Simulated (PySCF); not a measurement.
Gas-phase reaction: 3 C₂F₄ + 2 CH₄ → 2 C₂F₆ + C₄H₈ (cis-2-butene)

Computed with PySCF and rigid-rotor harmonic-oscillator thermochemistry at 1 bar. S°(298 K) at PBE0/def2-TZVP differs from the NASA 1993 table for C₄H₈ (cis-2-butene) (-6 J/mol/K); whether the harmonic model or the table's entry is off was not settled. † marks an energy on the PBE0/def2-TZVP geometry and frequencies; other levels use their own. MP2 freezes the core. 6-31G* has spherical d functions here. All species are closed-shell singlets. MP2 isn't extrapolated to the basis-set limit; its ΔH°(298 K) is -595.5 kJ in def2-SVP and -557.8 kJ in def2-TZVPP. The harmonic model lacks anharmonicity and excited electronic states, which grow with temperature; levels with a mode under 35 cm⁻¹ are left out. Internal rotation in C₂F₆, C₄H₈ (cis-2-butene) is treated as a harmonic vibration of one conformer, which makes the entropy rough.

ΔH° and ΔS° at 298 K: HF/6-31G* -605 kJ, -310 J/K; MP2/def2-TZVPP† -558 kJ, -309 J/K; PBE0/def2-QZVP† -492 kJ, -309 J/K; PBE0/def2-SVP† -548 kJ, -309 J/K; r2SCAN/def2-TZVP† -513 kJ, -309 J/K.

With the heat capacities included, give log10 K (1 bar) at 1200, 1400, 1600, 2000, 2500 K from HF/6-31G*, MP2/def2-TZVPP†, PBE0/def2-QZVP†, PBE0/def2-SVP†, r2SCAN/def2-TZVP†.


```
T (K)  HF/6-31G*  MP2/def2-TZVPP†  PBE0/def2-QZVP†  PBE0/def2-SVP†  r2SCAN/def2-TZVP†
-----  ---------  ---------------  ---------------  --------------  -----------------
1200        10.3              8.4              5.6             8.0                6.5
1400         6.7              5.1              2.7             4.7                3.4
1600         4.0              2.6              0.5             2.3                1.2
2000         0.2             -0.7             -2.5            -1.0               -1.9
2500        -2.7             -3.4             -4.8            -3.6               -4.3
```
